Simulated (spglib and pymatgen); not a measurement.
This cell was written in a non-standard basis with a shifted origin.

```yaml
crystal:
  lattice:
    - [9.84876, 0.00000, 7.13032]
    - [-4.92438, -8.28842, -7.13032]
    - [4.92438, 8.28842, 0.00000]
  atoms:
    - { symbol: B, position: [0.98864, 0.92101, 0.04768] }
    - { symbol: B, position: [0.85604, 0.28841, 0.68028] }
    - { symbol: B, position: [0.36084, 0.79321, 0.18508] }
    - { symbol: B, position: [0.35564, 0.28801, 0.18548] }
    - { symbol: B, position: [0.49344, 0.42581, 0.55248] }
    - { symbol: B, position: [0.48844, 0.92081, 0.55268] }
    - { symbol: B, position: [0.86104, 0.79341, 0.68008] }
    - { symbol: B, position: [0.99384, 0.42621, 0.04728] }
    - { symbol: La, position: [0.71004, 0.14241, 0.33108] }
    - { symbol: La, position: [0.13364, 0.56601, 0.39688] }
    - { symbol: La, position: [0.70524, 0.63761, 0.32528] }
    - { symbol: La, position: [0.64424, 0.07661, 0.90748] }
    - { symbol: La, position: [0.21584, 0.14821, 0.83588] }
    - { symbol: La, position: [0.21134, 0.64371, 0.82978] }
    - { symbol: La, position: [0.63944, 0.57181, 0.90168] }
    - { symbol: La, position: [0.13814, 0.07051, 0.40298] }
    - { symbol: Ni, position: [0.42414, 0.53301, 0.54488] }
    - { symbol: Ni, position: [0.41994, 0.09211, 0.86098] }
    - { symbol: Ni, position: [0.42404, 0.67991, 0.19178] }
    - { symbol: Ni, position: [0.67284, 0.28171, 0.79358] }
    - { symbol: Ni, position: [0.17274, 0.92861, 0.94048] }
    - { symbol: Ni, position: [0.67664, 0.78551, 0.79218] }
    - { symbol: Ni, position: [0.42404, 0.03291, 0.54478] }
    - { symbol: Ni, position: [0.67664, 0.43251, 0.43918] }
    - { symbol: Ni, position: [0.92534, 0.53421, 0.04088] }
    - { symbol: Ni, position: [0.17674, 0.43261, 0.93928] }
    - { symbol: Ni, position: [0.92244, 0.10481, 0.36408] }
    - { symbol: Ni, position: [0.92544, 0.68131, 0.68798] }
    - { symbol: Ni, position: [0.17274, 0.28161, 0.29348] }
    - { symbol: Ni, position: [0.42414, 0.18001, 0.19188] }
    - { symbol: Ni, position: [0.67284, 0.92871, 0.44058] }
    - { symbol: Ni, position: [0.92954, 0.62211, 0.37178] }
    - { symbol: Ni, position: [0.42704, 0.10941, 0.36868] }
    - { symbol: Ni, position: [0.92954, 0.10171, 0.85138] }
    - { symbol: Ni, position: [0.41994, 0.61251, 0.38138] }
    - { symbol: Ni, position: [0.92534, 0.18121, 0.68788] }
    - { symbol: Ni, position: [0.92244, 0.60481, 0.86408] }
    - { symbol: Ni, position: [0.92544, 0.03431, 0.04098] }
    - { symbol: Ni, position: [0.17674, 0.78561, 0.29228] }
    - { symbol: Ni, position: [0.42704, 0.60941, 0.86868] }
```

Q: Reduce this cell to its standard setting and name the space group.

A: Orthorhombic, point group mmm, Pearson symbol oS80; the primitive cell holds 40 atoms. Sites, in one of the equivalent choices of origin:

Space group Cmcm (No. 63); a = 9.8488 Å, b = 16.5768 Å, c = 7.1303 Å, α = 90.00°, β = 90.00°, γ = 90.00°

```json
[
 {"atom": "La", "site": "8g", "symmetry": "..m", "x": "0.2447", "y": "0.2142", "z": "0.2500"},
 {"atom": "La", "site": "4c", "symmetry": "m2m", "x": "0.0000", "y": "0.5366", "z": "0.2500"},
 {"atom": "La", "site": "4c", "symmetry": "m2m", "x": "0.0000", "y": "0.0353", "z": "0.2500"},
 {"atom": "Ni", "site": "16h", "symmetry": "1", "x": "0.3756", "y": "0.3737", "z": "0.0735"},
 {"atom": "Ni", "site": "16h", "symmetry": "1", "x": "0.1257", "y": "0.3763", "z": "0.0735"},
 {"atom": "Ni", "site": "8f", "symmetry": "m..", "x": "0.0000", "y": "0.7452", "z": "0.0102"},
 {"atom": "Ni", "site": "8e", "symmetry": "2..", "x": "0.2477", "y": "0.0000", "z": "0.0000"},
 {"atom": "B", "site": "8g", "symmetry": "..m", "x": "0.2524", "y": "0.4337", "z": "0.2500"},
 {"atom": "B", "site": "4c", "symmetry": "m2m", "x": "0.0000", "y": "0.1863", "z": "0.7500"},
 {"atom": "B", "site": "4c", "symmetry": "m2m", "x": "0.0000", "y": "0.3191", "z": "0.2500"}
]
```

Structure: Materials Project mp-1203921, relaxed with DFT. Worked out with spglib and pymatgen to 0.01 Å.
